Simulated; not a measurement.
# Relaxing random alloy of the MnP-type NiSi-NiGe line, x = 0.25 (64 atoms), part 2 of 2

Aim: bring random alloy of the MnP-type NiSi-NiGe line, x = 0.25 (64 atoms) to a nearby minimum of the energy and see what moves.

Kohn-Sham DFT, PBE, PAW (set soft_2), plane waves.

The cell: 32 Ni, 24 Si and 8 Ge. The host structure and its lattice constant were typed by rule, without a check against the phase diagram. The main run has no spin polarisation.

So far. Step 3 (Cell and atoms relaxed): The relaxation changed the energy by -17.2 meV/atom, and atoms moved by 0.073 Å r.m.s., 0.15 Å at most.

### Step 4. Local order after relaxation

Density 6.45 g/cm³, 12.60 Å³ an atom.

g(r), total and by pair (bins of 0.2 Å):

```
r (Å)  total  Ni-Ni  Ni-Si  Ni-Ge  Si-Si  Si-Ge  Ge-Ge
 2.20   0.57   0.00   1.53   0.00   0.00   0.00   0.00
 2.40   4.70   0.00   9.25   9.83   0.00   0.00   0.00
 2.60   0.90   1.85   0.00   0.39   2.65   0.23   0.00
 2.80   1.15   3.44   0.00   0.00   0.00   2.92   1.30
 3.00   0.05   0.21   0.00   0.00   0.00   0.00   0.00
 3.20   0.53   0.60   0.00   0.00   1.66   1.11   2.87
 3.40   1.66   0.99   0.00   0.00   5.70   5.46   6.21
 3.60   0.41   0.10   0.76   0.77   0.00   0.00   0.00
 3.80   0.61   0.38   0.39   0.33   1.12   1.79   0.00
 4.00   1.75   0.92   3.11   2.69   0.07   0.00   0.00
 4.20   1.62   4.69   0.80   1.24   0.00   0.00   0.00
 4.40   0.54   1.95   0.06   0.25   0.00   0.00   0.00
 4.60   0.84   0.00   0.42   0.30   2.69   2.62   1.38
 4.80   1.18   0.00   2.23   2.31   0.00   0.45   0.45
 5.00   0.51   0.00   1.08   0.81   0.00   0.00   0.00
 5.20   0.96   0.32   1.49   1.96   0.32   0.24   0.72
 5.40   0.86   0.98   0.49   0.21   1.68   1.48   2.07
 5.60   1.60   0.59   1.80   1.79   2.52   2.09   0.94
 5.80   0.87   0.98   0.15   0.22   1.87   2.53   2.72
 6.00   0.69   1.10   0.48   0.36   0.72   0.82   0.55
 6.20   1.04   1.83   0.49   0.52   1.29   1.39   1.02
 6.40   1.15   1.68   1.46   1.31   0.03   0.08   0.00
 6.60   1.79   2.86   1.43   1.64   1.37   1.22   1.82
 6.80   0.76   0.23   1.05   0.99   0.71   0.71   1.07
 7.00   0.57   0.42   0.82   0.73   0.34   0.17   0.00
 7.20   0.85   0.73   0.98   1.06   0.69   0.55   1.17
 7.40   1.05   0.12   1.18   1.12   1.83   1.53   2.03
 7.60   0.79   0.86   0.85   0.85   0.50   0.72   0.69
```

### Step 5. Single point at the relaxed geometry

One more single point at the end of the walk gives the fuller output and checks the residual forces.

input.yaml

```yaml
crystal:
  lattice:
    - [10.61183, 0.00013, 0.00047]
    - [8.0e-05, 6.62165, 0.00065]
    - [0.00051, 0.0011, 11.4748]
  atoms:
    - { symbol: Ni, position: [0.00265, 0.14165, 0.0954] }
    - { symbol: Ni, position: [0.2475, 0.37486, 0.34472] }
    - { symbol: Ni, position: [0.49722, 0.37504, 0.40491] }
    - { symbol: Ni, position: [0.25606, 0.13344, 0.15818] }
    [... 54 atom lines left out ...]
    - { symbol: Ni, position: [0.98839, 0.87339, 0.90736] }
    - { symbol: Ni, position: [0.75734, 0.61642, 0.65421] }
    - { symbol: Ge, position: [0.59284, 0.62576, 0.79245] }
    - { symbol: Ge, position: [0.65731, 0.87413, 0.54133] }
    - { symbol: Si, position: [0.90543, 0.87502, 0.70686] }
    - { symbol: Si, position: [0.83806, 0.62374, 0.96169] }
kpoints:
  mp_grid: { grid: [2, 3, 2] }
hamiltonian:
  xc: pbe
scf:
  occupations: { method: fermi_dirac, width: 0.1 }
output:
  forces: true
  stress: true
  populations: true
  dos:
    method: { smearing: { sigma: 0.08 } }
    de: 0.05
    projected: { site_lists: { Ge: [Ge], Ni: [Ni], Si: [Si] } }
  eigenvalues: true
  write_density: true
  write_potential: true
  volumetric_format: npy
```

On the command line:

```
> dft run input.yaml --threads 6 --pin off --max-ram 102400MiB --backend cuda --events-out ev --progress --plain --runs-dir out
```

Numbers of over 12 decimals in the logs are rounded to 6 here.

Output:

```text
[...]
GPU FFT provider: cuFFT
GPU libraries: cuBLAS 13.8.2, cuFFT 12.4.0, cuSOLVER 12.3.4
Crystal: 64 atoms, lattice volume = 806.309 Å³
Basis set: ecut = 420 eV, 15747 PW (Γ), exchange–correlation on 144×90×160 points (8 copies of the dense FFT grid, shifted against one another)
Bands: 471, of which v1, the nominal top of the filled ones, is band 392 counted from 1 (391 counted from 0)
Symmetry: 1 space group operations
[...]
k-points: 8 of 12 (time reversal used)
[...]
GPU buffer pool allocated for 259200 grid points (all kernels)
[...]
SCF iter   1: F=—  HF=-236519.515338 eV  |F-HF|=—  |Δ(HF+E_count)|=         —  Δρ=4.38e-3  dr2=7.08e-2  ethr=1.77e-3  ⟨swp⟩=5.2  Hψ=13451  notcnv=0  defer=102
[...]
SCF iter   9: F=-236519.511851 eV  HF=-236519.511851 eV  |F-HF|=1.05e-7  |Δ(HF+E_count)|=   8.45e-8  Δρ=2.22e-6  dr2=9.03e-8  ethr=1.28e-11  ⟨swp⟩=16.8  Hψ=41645  notcnv=0
SCF 1 converged in 9 iterations: F = -236519.511851 eV  dr2 = 9.03e-8
[...]
SCF converged after 9 iterations
Free energy (F): -236519.511851 eV
[...]
Internal energy: -236519.054119 eV  (E = F + TS)
E sigma→0 (E₀):  -236519.282985 eV
Entropy (-TS):   -0.457732 eV (-7.152 meV/atom)
Fermi energy:    14.710547 eV
[...]
--- Forces (eV/Å), atoms counted from 1 ---
  atom   1  Ni    -0.00035503     0.00026109     0.00028431
  atom   2  Ni    -0.00012621     0.00057610     0.00028066
  atom   3  Ni     0.00037713    -0.00001369    -0.00092183
  atom   4  Ni     0.00020553     0.00004701    -0.00125175
  atom   5  Si     0.00007976    -0.00105877     0.00086849
  atom   6  Si    -0.00139541     0.00096801     0.00022585
  atom   7  Si    -0.00011372     0.00022171    -0.00039747
  atom   8  Si     0.00045206    -0.00020100     0.00038326
  atom   9  Ni     0.00000239    -0.00036331     0.00085959
  atom  10  Ni     0.00065822    -0.00069082     0.00052028
  atom  11  Ni     0.00005288    -0.00071392    -0.00122881
  atom  12  Ni    -0.00004168     0.00003663    -0.00166543
  atom  13  Ge     0.00066615    -0.00026078    -0.00047512
  atom  14  Si    -0.00028094     0.00021393     0.00089817
[...]
atom  63  Si     0.00050368     0.00027038    -0.00135826
  atom  64  Si     0.00115005    -0.00080403     0.00143849
  max |Σ_I F_I| component: 4.08e-5 eV/Å
--- Stress (GPa, compression-positive) ---
       -0.006718       0.000743      -0.000172
        0.000743      -0.026180      -0.001015
       -0.000172      -0.001015      -0.024515
  P = ⅓ Tr σ = -0.0191 GPa (-0.191 kbar)
--- Band table (eV; the first three rows and the last of 8) ---
[...]
--- Löwdin populations: 64 sites ---
  site symbol       q [e]
     0     Ni     17.4884
     1     Ni     17.4937
     2     Ni     17.4937
[...]
63     Si      4.2538
  spilling = 0.009320 (of n_electrons = 784.000000)
```

The job ended after 7.8 s (1 × NVIDIA H100 80GB HBM3 with 6 threads of AMD EPYC 7R13 (Zen 3), shared host; peak memory 2 GiB; 17 s of CPU time).

That memory is the host's; the program planned up to 17.6 GiB on the GPU.

Read from the output:

```
free energy                             : -236519.5119 eV
free energy per atom                    : -3695.6174 eV/atom
SCF cycles                              : 9
pressure                                : -0.01914 GPa
r.m.s. force component                  : 0.00069 eV/Å
longest force                           : 0.0023 eV/Å
Fermi energy                            : 14.71 eV
levels partly filled by over 2 per cent : 53
spilling of the projection              : 0.00932
```

States in the cell by windows of 1 eV, zero at the Fermi level; the larger projections on atomic orbitals stand beside the total:

```
from (eV)  to (eV)  total   Ni d  Si p  Ge p  Si s
      -10       -9   10.5    0.6   2.2   0.7   3.6
       -9       -8   18.2    1.9   2.7   1.0   7.7
       -8       -7   12.7    2.2   1.3   0.4   7.0
       -7       -6   10.1    2.1   4.6   1.3   0.6
       -6       -5   27.4    8.4  10.8   3.4   1.8
       -5       -4   33.8   17.2   9.6   2.9   1.3
       -4       -3  102.1   78.4  13.9   4.7   1.0
       -3       -2  116.0  101.3   7.7   3.0   0.6
       -2       -1   73.4   60.8   6.6   2.3   1.1
       -1        0   21.1   12.7   4.3   1.4   1.1
        0        1   24.6    9.9   7.7   2.6   1.9
        1        2   23.7    7.2   8.2   2.6   2.5
        2        3   24.8    5.3   9.9   3.3   2.1
        3        4   26.1    3.7  10.6   3.6   1.8
```

Between -26 and -10 eV lie 103 more states.

The stored curve holds about 528 of the 784 electrons; the rest, give or take the few that broadening carries across the Fermi level, lie in deeper levels below its range.

The levels nearest the highest filled one (over half full), pooled over k-points and spins:

```
level less the highest filled one (eV)  occupation
                               -0.0904        1.51
                               -0.0617        1.40
                                -0.017        1.20
                               -0.0088        1.16
                               -0.0021        1.12
                                     0        1.11
                                0.0373       0.926
                                 0.123       0.535
                                 0.126       0.523
                                 0.133       0.498
                                 0.144       0.459
                                 0.174       0.361
```

Valence density in the ac plane at fractional y = 0.124, with atoms of Ni and Si and Ge within 0.2 Å of it. It is the smooth field of the valence electrons, not physical close to the nuclei.

Values in e/Å³, 13 rows by 16 columns, each cell a mean:
```
 0  0  0  0  0  0  0  0  0  0  0  0  0  0  0  0
 0  1  0  0  0  0  0  0  0  0  0  0  0  0  0  0
 2 20  3  0  0  0  0  0  0  0  0  0  0  0  0  0
 1  2  1  1  3  0  0  0  0  0  0  2  3  0  0  0
 6  0  0  8 23  1  0  3  7  1  0  9 22  1  0  4
16  1  0  1  1  0  0  8 17  1  0  1  1  0  0 10
 0  0  0  0  0  0  0  0  0  0  0  0  0  0  0  0
 0  0  0  0  0  0  0  0  0  0  0  0  0  0  0  0
 0  0  0  0  0  0  0  0  0  0  0  0  0  0  0  0
 0  0  0  0  0  0  0  0  0  0  0  0  0  0  0  0
 1  0  0  7 18  1  0  1  1  0  0  9 16  1  0  1
19  1  0  3  7  1  0 10 22  1  0  4  7  1  0  9
 3  0  0  0  0  0  0  2  3  0  0  0  0  0  0  2
```
Columns run along a (10.6 Å), rows up along c (11.5 Å). Atoms in or near the plane, at fractional coordinates: Ni at (0.00, 0.10), Ni at (0.26, 0.16), Si at (0.09, 0.29), Si at (0.34, 0.46), Ni at (0.00, 0.59), Ni at (0.26, 0.65), Ge at (0.09, 0.79), Si at (0.34, 0.96), Ni at (0.50, 0.10), Ni at (0.75, 0.16), Si at (0.59, 0.29), Si at (0.84, 0.46), Ni at (0.50, 0.59), Ni at (0.76, 0.66) and more.

Electrostatic potential energy in the ac plane at fractional y = 0.124, with atoms of Ni and Si and Ge within 0.2 Å of it. With pseudopotentials it is smooth inside the atoms' cores, unlike the true potential.

Ten even steps from '0' (-52 eV) to '9' (17 eV), each cell a mean:
```
999999985101589999999985101589
999999996313699999999996313699
998899999878999999999999878999
865568999999999975579999999999
743347999999999841037999999999
753357999999999841137999999999
976678866899999976678766899999
889998300389998889997300389998
258998300389973247997300389963
016999754799840016999755799840
148999998888862147999999889862
789999998545788889999998545788
999999985101589999999985101589
999999996212699999999986212699
999899998767899999999998767899
874468999999999864479999999999
730037999999999730038999999999
841148999999999741148999999999
986678755799999976688756899999
889997300389998789997200489998
247997300389963137997200489973
016999755799840016999655799840
247999999888863247999998888863
889999997434788889999997434788
```
Columns run along a (10.6 Å; values clipped at the 3rd and 97th percentile), rows up along c (11.5 Å). Atoms in or near the plane, at fractional coordinates: Ni at (0.00, 0.10), Ni at (0.26, 0.16), Si at (0.09, 0.29), Si at (0.34, 0.46), Ni at (0.00, 0.59), Ni at (0.26, 0.65), Ge at (0.09, 0.79), Si at (0.34, 0.96), Ni at (0.50, 0.10), Ni at (0.75, 0.16), Si at (0.59, 0.29), Si at (0.84, 0.46), Ni at (0.50, 0.59), Ni at (0.76, 0.66) and more.

Within 0.4 eV of the Fermi level the largest share is Ni d (52 % of the projected weight).

Local excerpt of 9 atoms (numbers count through the whole input) about Ge13, one of the 8 Ge atoms; x, y, z are measured from there.

```
atom      x      y      z  distance (Å)
Ge13   0.00   0.00   0.00          0.00
Ni12   1.78   0.07  -1.56          2.37
Ni59  -1.08  -1.66   1.35          2.40
Ni43  -1.03   1.68   1.37          2.40
Ni10   1.71   1.61   0.65          2.43
Ni26   1.74  -1.59   0.60          2.43
 Ni9  -0.97   0.06  -2.26          2.46
Si47  -1.93   1.67  -0.89          2.70
Si63  -1.96  -1.65  -0.95          2.73
```

### Step 6. Functional PBEsol

PBEsol restores the gradient expansion of exchange for slowly varying densities and usually gives shorter bonds in solids than PBE.

This step: Kohn-Sham DFT, PBEsol, PAW (set soft_2), plane waves.

Edit input.yaml of step 5 so:

```diff
@@ -10,3 +10,3 @@
 hamiltonian:
-  xc: pbe
+  xc: pbesol
 scf:
@@ -22,4 +22 @@
   eigenvalues: true
-  write_density: true
-  write_potential: true
-  volumetric_format: npy
```

Output:

```text
[...]
GPU FFT provider: cuFFT
GPU libraries: cuBLAS 13.8.2, cuFFT 12.4.0, cuSOLVER 12.3.4
Crystal: 64 atoms, lattice volume = 806.309 Å³
Basis set: ecut = 420 eV, 15747 PW (Γ), exchange–correlation on 144×90×160 points (8 copies of the dense FFT grid, shifted against one another)
Bands: 471, of which v1, the nominal top of the filled ones, is band 392 counted from 1 (391 counted from 0)
Symmetry: 1 space group operations
[...]
k-points: 8 of 12 (time reversal used)
[...]
GPU buffer pool allocated for 259200 grid points (all kernels)
[...]
SCF iter   1: F=—  HF=-234736.914333 eV  |F-HF|=—  |Δ(HF+E_count)|=         —  Δρ=1.58e-2  dr2=1.12e0  ethr=1.77e-3  ⟨swp⟩=5.2  Hψ=13444  notcnv=0  defer=103
[...]
SCF iter   9: F=—  HF=-234736.742949 eV  |F-HF|=—  |Δ(HF+E_count)|=   9.10e-8  Δρ=7.24e-6  dr2=6.06e-7  ethr=1.89e-10  ⟨swp⟩=2.0  Hψ=6151  notcnv=0  defer=300
SCF iter  10: F=-234736.742949 eV  HF=-234736.742949 eV  |F-HF|=5.03e-8  |Δ(HF+E_count)|=   5.03e-8  Δρ=2.18e-6  dr2=5.37e-8  ethr=1.28e-11  ⟨swp⟩=9.6  Hψ=20533  notcnv=0
SCF 1 converged in 10 iterations: F = -234736.742949 eV  dr2 = 5.37e-8
[...]
SCF converged after 10 iterations
Free energy (F): -234736.742949 eV
[...]
Internal energy: -234736.285209 eV  (E = F + TS)
E sigma→0 (E₀):  -234736.514079 eV
Entropy (-TS):   -0.457740 eV (-7.152 meV/atom)
Fermi energy:    14.576638 eV
[...]
Σ components = -234736.742949   (vs F -234736.742949, Δ=0.00e0)
--- Forces (eV/Å), atoms counted from 1 ---
  atom   1  Ni    -0.01715760    -0.02734325     0.00926971
  atom   2  Ni     0.01757576     0.00185106    -0.00066853
  atom   3  Ni     0.01440792     0.00015042    -0.00553505
  atom   4  Ni    -0.02266651    -0.01471776    -0.01890298
[...]
atom  64  Si     0.08337341    -0.00517477    -0.01842829
  max |Σ_I F_I| component: 1.01e-5 eV/Å
--- Stress (GPa, compression-positive) ---
       -6.269806       0.000088      -0.002752
        0.000088      -5.909641       0.000636
       -0.002752       0.000636      -6.357718
  P = ⅓ Tr σ = -6.1791 GPa (-61.791 kbar)
--- Band table (eV; the first three rows and the last of 8) ---
[...]
--- Löwdin populations: 64 sites ---
  site symbol       q [e]
     0     Ni     17.4908
     1     Ni     17.4980
     2     Ni     17.4980
[...]
63     Si      4.2443
  spilling = 0.009440 (of n_electrons = 784.000000)
```

The job ended after 11 s (1 × NVIDIA H100 80GB HBM3 with 6 threads; peak memory 2 GiB).

That memory is the host's; the program planned up to 17.6 GiB on the GPU.

Geometry and reference: those of the single point at the relaxed geometry.

Forces differ from those of the single point at the relaxed geometry by 30 meV/Å r.m.s.; the pressure by -6.2 GPa.

### Step 7. What came out

```
energy change in the relaxation : -17.15 meV/atom
r.m.s. displacement             : 0.073 Å
largest displacement            : 0.149 Å
free energy per atom            : -3695.6174 eV/atom
density                         : 6.453 g/cm³
pressure                        : -0.01914 GPa
r.m.s. force component          : 0.00069 eV/Å
wall time of the 4 DFT runs     : 55 s
```

In words: Relaxation lowers the energy by 17.2 meV/atom and moves atoms by 0.073 Å r.m.s.; the r.m.s. force component goes from 0.34 to 6.9e-4 eV/Å. Displacements are taken in the final cell, so they leave out its strain. The cell grew by 0.0 % in volume. From the first step to the last the energy fell by 1.098 eV, across changes of basis, and the largest move was 0.15 Å (Ni26). 53 levels are partly filled, by over 2 % (on the run's k-points): at this level the cell shows no clear gap.

[Logs are printed without paths, hosts, clocks, repeated set-up lines and the standing remarks that a program may print on its own settings, such as how far it seeks lower states.]

[Hosts, paths, dates, database ids (printed as entryN), source tags and the programs' standing remarks are cut or masked in the printed files.]
